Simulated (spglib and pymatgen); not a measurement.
## Ca4In3Au10 in Cmce

```cif
data_Au40Ca16In12
_chemical_formula_sum 'Ca16 In12 Au40'
_space_group_name_H-M_alt 'Cmce'
_space_group_IT_number 64
_space_group_name_Hall '-C 2ac 2'
_cell_length_a 13.88544
_cell_length_b 10.09764
_cell_length_c 10.19087
_cell_angle_alpha 90.000
_cell_angle_beta 90.000
_cell_angle_gamma 90.000
loop_
_atom_site_label
_atom_site_type_symbol
_atom_site_symmetry_multiplicity
_atom_site_Wyckoff_symbol
_atom_site_fract_x
_atom_site_fract_y
_atom_site_fract_z
_atom_site_occupancy
Ca1 Ca 8 d 0.30421 0.00000 0.00000 1
Ca2 Ca 8 f 0.00000 0.30335 0.20231 1
In1 In 8 e 0.25000 0.26826 0.25000 1
In2 In 4 a 0.00000 0.00000 0.00000 1
Au1 Au 16 g 0.35817 0.29428 0.01644 1
Au2 Au 8 f 0.00000 0.09898 0.40365 1
Au3 Au 16 g 0.14256 0.02548 0.20681 1
```

How many optical modes are there at Γ, of which symmetry, and which show in IR and Raman spectra?

Point group mmm, 34 atoms in the primitive cell, 102 modes. Γ = 12Ag + 12B1g + 11B2g + 13B3g + 11Au + 16B1u + 15B2u + 12B3u. Acoustic: B1u + B2u + B3u. IR active: 15B1u + 14B2u + 11B3u. Raman active: 12Ag + 12B1g + 11B2g + 13B3g. Silent: 11Au. (Labels as in phonopy's character tables, standard setting.)

Coordinates from mp-645719 of the Materials Project (computed, not measured). Worked out with spglib and pymatgen to 0.01 Å.
